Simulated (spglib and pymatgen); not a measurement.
Simulated powder pattern, Co Kα, λ = 1.79026 Å (kinematic, ideal powder, no thermal factors, no anomalous dispersion; the 14 strongest lines at most, above 1 %, up to 2θ = 90°):

```csv
2θ (°),I/Imax (%)
44.31,100
64.47,17
81.57,38
```

Q: To which candidate does the pattern belong?
A. TmAs, Fm-3m (No. 225), a = b = c = 5.7260 Å, α = β = γ = 90.00°
B. TmIr, Pm-3m (No. 221), a = b = c = 3.3566 Å, α = β = γ = 90.00°
C. Tm3Ir, Pnma (No. 62), a = 7.1238 Å, b = 8.9405 Å, c = 6.3478 Å, α = β = γ = 90.00°
D. TmN, Fm-3m (No. 225), a = b = c = 4.7856 Å, α = β = γ = 90.00°

A: B, TmIr, Pm-3m (No. 221), a = b = c = 3.3566 Å, α = β = γ = 90.00°

Other candidates: Tm3Ir, DFT-relaxed, Materials Project mp-1188237; TmN, DFT-relaxed, Materials Project mp-1975; TmAs, DFT-relaxed, Materials Project mp-1101.

The structure is the DFT-relaxed one (GGA, GGA+U or r2SCAN) of Materials Project entry mp-11483. (spglib and pymatgen; tolerance 0.01 Å.)
